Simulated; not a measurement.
This concerns the energy of configuration A over configuration B. The value is E(A) − E(B).

Cell A: a stack of composition Ti2NO2 on the in-plane vectors of Ti (hcp, P6₃/mmc) (0001), but not a cut of that crystal, 5 atoms, hexagonal cell of 2.94 Å (7.5 Å²), symmetry P-3m1 within 0.02 Å, 4.8 Å thick under 15 Å of vacuum, so it may be strained; planes from bottom to top: O | Ti | N | Ti | O; foreign atoms: N bound to 6 Ti at 2.17 Å; two times O bound to 3 Ti at 1.99 Å; a model cell; partly filled levels (a metallic host or states in the gap) with PBE; spin state with PBE: run without spin, k-point mesh 18×18×1.
```xyz
5
Lattice="2.9399 0.0000 0.0000 1.4699 2.5460 0.0000 0.0000 0.0000 20.2749" Properties=species:S:1:pos:R:3 pbc="T T T"
N      0.0000     0.0000    10.1375
Ti     1.4699     0.8487    11.4873
Ti     2.9399     1.6973     8.7877
O      0.0000     0.0000    12.5285
O      0.0000     0.0000     7.7464
```

Cell B: a stack of composition Ti2NO2 on the in-plane vectors of Ti (hcp, P6₃/mmc) (0001), but not a cut of that crystal, 5 atoms, hexagonal cell of 2.94 Å (7.5 Å²), symmetry P-3m1 within 0.02 Å, 4.5 Å thick under 16 Å of vacuum, so it may be strained; planes from bottom to top: O | Ti | N | Ti | O; foreign atoms: N bound to 6 Ti at 2.12 Å; two times O bound to 3 Ti at 1.95 Å; a model cell; partly filled levels (a metallic host or states in the gap) with PBE; spin state with PBE: run without spin, k-point mesh 18×18×1.
```
CELL_PARAMETERS angstrom
      2.93985     0.00000     0.00000
      1.46993     2.54599     0.00000
      0.00000     0.00000    20.27492
ATOMIC_POSITIONS crystal
  N  0.00000 0.00000 0.50000
  Ti 0.33333 0.33333 0.56288
  Ti 0.66667 0.66667 0.43712
  O  0.66667 0.66667 0.61073
  O  0.33333 0.33333 0.38927
```

Computed with an electronic-structure code (plane waves, PAW), the program's default PAW set, cutoff 420 eV, 500 eV for r2SCAN. The structures are at rest with PBE, within the held lattices; other levels are single points on them. Neutral cells; Fermi-Dirac smearing of at most 0.10 eV in the solids, energies taken to zero width. The lattices are those relaxed with PBE or held as stated, so at other levels the solids can be strained, which adds to the spread. A dispersion term (D3(BJ), or D4 for r2SCAN) was computed beside these levels and is taken off wherever the name lacks it. Nuclei at rest; no vibrational terms. The structures are the rest points that the relaxations reached, not proven lowest. Values are for these cell sizes. Cell A has symmetry P-3m1 within 0.02 Å and got no random move, so less symmetric positions, which may lie lower, weren't tried. Cell B has symmetry P-3m1 within 0.02 Å and got no random move, so less symmetric positions, which may lie lower, weren't tried.

Question: Give the value at the level r2SCAN.

Answer: 1.40 eV for A less B, so B lies lower.

Question: List the value at the remaining levels and say how far they part.

Answer: 
```
Method  value (eV)  less r2SCAN
------  ----------  -----------
PBE           1.20        -0.20
```

The levels shown span 0.20 eV, from PBE (1.20) to r2SCAN (1.40).

The program is an electronic-structure code.
